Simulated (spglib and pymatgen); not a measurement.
A powder of Tb₄CdCo is cubic.

Simulated powder pattern, Fe Kα, λ = 1.93735 Å (kinematic, ideal powder, no thermal factors, no anomalous dispersion; the 18 strongest lines at most, above 1 %, up to 2θ = 90°):

| 2θ (°) | I/Imax (%) |
|---|---|
| 33.58 | 2.9 |
| 36.69 | 35 |
| 41.44 | 62 |
| 44.08 | 100 |
| 48.22 | 27 |
| 50.58 | 5.2 |
| 56.53 | 3.3 |
| 60.04 | 2.4 |
| 62.09 | 6.6 |
| 62.76 | 1.8 |
| 65.42 | 1.9 |
| 67.38 | 7.5 |
| 72.47 | 14 |
| 73.09 | 1.8 |
| 75.58 | 53 |
| 77.42 | 13 |
| 82.28 | 2.3 |
| 87.08 | 3.5 |

Index the lines and give the lattice centring and cell parameters.

With 1/d² = (h² + k² + l²)/a², the values of sin²θ stand in the ratios 16 : 19 : 24 : 27 : 32 : 35 : 43 : 48 : 51 : 52 : 56 : 59 : 67 : 68 : 72 : 75 : 83 : 91. Centring F, a = b = c = 13.4143 Å, α = β = γ = 90.00°. Lines: 33.58° (400), 36.69° (331), 41.44° (422), 44.08° (511)+(333), 48.22° (440), 50.58° (531), 56.53° (533), 60.04° (444), 62.09° (551)+(711), 62.76° (640), 65.42° (642), 67.38° (731)+(553), 72.47° (733), 73.09° (644)+(820), 75.58° (660)+(822), 77.42° (555)+(751), 82.28° (911)+(753), 87.08° (931). The structure behind the pattern has space group F-43m (No. 216); the lines alone need not fix it.

The structure is the DFT-relaxed one (GGA, GGA+U or r2SCAN) of Materials Project entry mp-570592. By spglib and pymatgen, symprec 0.01 Å.
